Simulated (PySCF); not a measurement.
CH7As2BO (SMILES COB([AsH2])[AsH2]), singlet, at a GFN2-xTB geometry; PySCF with CASSCF(8,7)/STO-3G.

PySCF was given this input:
```python
from pyscf import gto, scf, mcscf
import numpy

mol = gto.M(
    atom='''
B    -0.056068   -0.285939   -0.317904
As    0.247657   -1.313675    1.409876
H    -0.851483   -2.305834    1.149728
H    -0.720065   -0.443818    2.180409
As   -0.068617    1.762534   -0.346377
H     1.118947    1.855520   -1.281493
H     0.867726    1.839584    0.830982
O    -0.233074   -1.073987   -1.373961
C    -0.445747   -0.668953   -2.704292
H     0.422757   -0.950183   -3.304763
H    -1.326219   -1.187951   -3.088110
H    -0.600566    0.415645   -2.775257
''',
    basis='sto-3g',
    charge=0,
    spin=0,
    verbose=4,
)

mf = scf.RHF(mol)
mf.kernel()
mc = mcscf.CASSCF(mf, 7, 8)
mc.fix_spin_(ss=0.0)
mc.kernel()
occ = numpy.linalg.eigvalsh(mc.fcisolver.make_rdm1(mc.ci, mc.ncas, mc.nelecas))[::-1]
ss = mc.fcisolver.spin_square(mc.ci, mc.ncas, mc.nelecas)[0]
print('natural occupations', occ.round(4), ' <S^2>', round(ss, 4))
```

The log (banner, timings and long lists left out):

```
PySCF version 2.14.0

[INPUT] verbose = 4
[INPUT] num. atoms = 12
[INPUT] num. electrons = 92
[INPUT] charge = 0
[INPUT] spin (= nelec alpha-beta = 2S) = 0
[INPUT] symmetry False subgroup None
[INPUT] Mole.unit = angstrom
[INPUT] Symbol           X                Y                Z      unit          X                Y                Z       unit  Magmom
[...]
nuclear repulsion = 562.852721814367
number of shells = 32
number of NR pGTOs = 174
number of NR cGTOs = 58
basis = sto-3g
ecp = {}

******** <class 'pyscf.scf.hf.RHF'> ********
method = RHF
initial guess = minao
damping factor = 0
level_shift factor = 0
DIIS = <class 'pyscf.scf.diis.CDIIS'>
diis_start_cycle = 1
diis_space = 8
diis_damp = 0
SCF conv_tol = 1e-09
SCF conv_tol_grad = None
SCF max_cycles = 50
direct_scf = True
direct_scf_tol = 1e-13
Set gradient conv threshold to 3.16228e-05
Initial guess from minao.
init E= -4552.71404719592
[...]
cycle= 1 E= -4558.15345322218  delta_E= -5.44  |g|= 0.641  |ddm|= 4.06
[...]
cycle= 2 E= -4558.32308009673  delta_E= -0.17  |g|= 0.154  |ddm|= 1.19
[...]
cycle= 3 E= -4558.33118673422  delta_E= -0.00811  |g|= 0.0469  |ddm|= 0.265
[...]
cycle= 4 E= -4558.33213275075  delta_E= -0.000946  |g|= 0.0115  |ddm|= 0.079
[...]
cycle= 5 E= -4558.33222480655  delta_E= -9.21e-05  |g|= 0.00233  |ddm|= 0.0324
[...]
cycle= 6 E= -4558.33222833354  delta_E= -3.53e-06  |g|= 0.000575  |ddm|= 0.00542
[...]
cycle= 7 E= -4558.33222859197  delta_E= -2.58e-07  |g|= 9.34e-05  |ddm|= 0.00174
[...]
cycle= 8 E= -4558.33222859932  delta_E= -7.35e-09  |g|= 2.7e-05  |ddm|= 0.000277
[...]
cycle= 9 E= -4558.33222859992  delta_E= -6.01e-10  |g|= 7.71e-06  |ddm|= 7.92e-05
[...]
Extra cycle  E= -4558.33222859995  delta_E= -3e-11  |g|= 3.44e-06  |ddm|= 1.57e-05
converged SCF energy = -4558.33222859995

******** <class 'pyscf.mcscf.mc1step.CASSCF'> ********
CAS (4e+4e, 7o), ncore = 42, nvir = 9
max_cycle_macro = 50
max_cycle_micro = 4
conv_tol = 1e-07
conv_tol_grad = None
orbital rotation max_stepsize = 0.02
orbital rotation threshold for CI restart = 0.01
augmented hessian ah_max_cycle = 30
augmented hessian ah_conv_tol = 1e-12
augmented hessian ah_linear dependence = 1e-14
augmented hessian ah_level shift = 1e-08
augmented hessian ah_start_tol = 2.5
augmented hessian ah_start_cycle = 3
augmented hessian ah_grad_trust_region = 3
kf_trust_region = 3
kf_interval = 4
ci_response_space = 4
ci_grad_trust_region = 3
with_dep4 0
natorb = False
canonicalization = True
sorting_mo_energy = False
[...]
CASCI E = -4558.34082911055  S^2 = 0.0000000
[...]
               |grad[o]|=0.00568  |grad[c]|=0.00464  |ddm|=0.00454  |maxRot[o]|=0.0493
macro iter   7 (  7 JK    2 micro), CASSCF E = -4558.37994612090  dE = -1.72185669e-04  S^2 = 0.0000000
               |grad[o]|=0.00197  |grad[c]|=0.0148  |ddm|=0.00281  |maxRot[o]|=0.0695
macro iter   8 (  7 JK    2 micro), CASSCF E = -4558.38001887362  dE = -7.27527158e-05  S^2 = 0.0000000
               |grad[o]|=0.000965  |grad[c]|=0.00573  |ddm|=0.00113  |maxRot[o]|=0.0697
macro iter   9 (  7 JK    2 micro), CASSCF E = -4558.38008867673  dE = -6.98031099e-05  S^2 = 0.0000000
               |grad[o]|=0.000571  |grad[c]|=0.00536  |ddm|=0.00189  |maxRot[o]|=0.0693
macro iter  10 (  7 JK    2 micro), CASSCF E = -4558.38018457586  dE = -9.58991332e-05  S^2 = 0.0000000
               |grad[o]|=0.000513  |grad[c]|=0.00852  |ddm|=0.00272  |maxRot[o]|=0.0688
macro iter  11 (  7 JK    2 micro), CASSCF E = -4558.38028267372  dE = -9.80978584e-05  S^2 = 0.0000000
               |grad[o]|=0.000573  |grad[c]|=0.00921  |ddm|=0.00228  |maxRot[o]|=0.0697
macro iter  12 (  7 JK    2 micro), CASSCF E = -4558.38036495008  dE = -8.22763595e-05  S^2 = 0.0000000
               |grad[o]|=0.000568  |grad[c]|=0.00925  |ddm|=0.00149  |maxRot[o]|=0.0697
macro iter  13 (  7 JK    2 micro), CASSCF E = -4558.38041656645  dE = -5.16163745e-05  S^2 = 0.0000000
               |grad[o]|=0.000459  |grad[c]|=0.00885  |ddm|=0.000907  |maxRot[o]|=0.0698
macro iter  14 (  6 JK    2 micro), CASSCF E = -4558.38042777150  dE = -1.12050493e-05  S^2 = 0.0000000
               |grad[o]|=0.000232  |grad[c]|=0.00213  |ddm|=0.00032  |maxRot[o]|=0.0371
macro iter  15 (  6 JK    1 micro), CASSCF E = -4558.38042871012  dE = -9.38619451e-07  S^2 = 0.0000000
               |grad[o]|=9.97e-05  |grad[c]|=0.000532  |ddm|=7.39e-05  |maxRot[o]|=0.00967
macro iter  16 (  5 JK    1 micro), CASSCF E = -4558.38042880076  dE = -9.06393325e-08  S^2 = 0.0000000
               |grad[o]|=6.23e-05  |grad[c]|=0.000159  |ddm|=2.75e-05  |maxRot[o]|=0.00313
1-step CASSCF converged in  16 macro (159 JK  38 micro) steps
CASSCF canonicalization
Density matrix diagonal elements [1.97423711 1.97122287 1.98467721 1.98519863 0.02457858 0.03157644
 0.02850915]
CASSCF energy = -4558.38042880076
CASCI E = -4558.38042880076  E(CI) = -10.5181145446768  S^2 = 0.0000000
natural occupations [1.9986 1.9784 1.9699 1.969  0.0318 0.0311 0.0212]  <S^2> 0.0
```
